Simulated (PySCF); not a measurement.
Be(OMe)(SeH) (CH4BeOSe), SMILES C[O][Be][SeH]. Heavy atoms are numbered as in [Be:1]([O:2][CH3:3])[SeH:7]. Hydrogens are named by the atom that carries them.

Coordinates come from a B3LYP-D3(BJ)/def2-SVP optimisation. One conformer was computed; it need not be the lowest.

Method: PBE0/pcSseg-1 in PySCF.

GIAO shieldings, no solvent; atoms alike by connectivity are averaged. δ = σ(ref) − σ: ¹⁷O against H2O (σ = 334.2 ppm); ¹³C against TMS (σ = 186.3 ppm); ¹H against TMS (σ = 31.56 ppm); ⁷⁷Se against Me2Se (σ = 1740.1 ppm), references at their B3LYP-D3(BJ)/def2-TZVP geometries, non-relativistic.

Task: Estimate the chemical shifts. (An estimate is asked for; the answer gives what the named calculation found.)

Result: 
| nucleus | atoms | count | δ (ppm) |
|---|---|---|---|
| ¹⁷O | O2 | 1 | 34.1 |
| ¹³C | C3 (CH3) | 1 | 57.1 |
| ¹H | H on C3 | 3 | 4.40 |
| ¹H | H on Se7 | 1 | -0.10 |
| ⁷⁷Se | Se7 (SeH) | 1 | -664.0 |
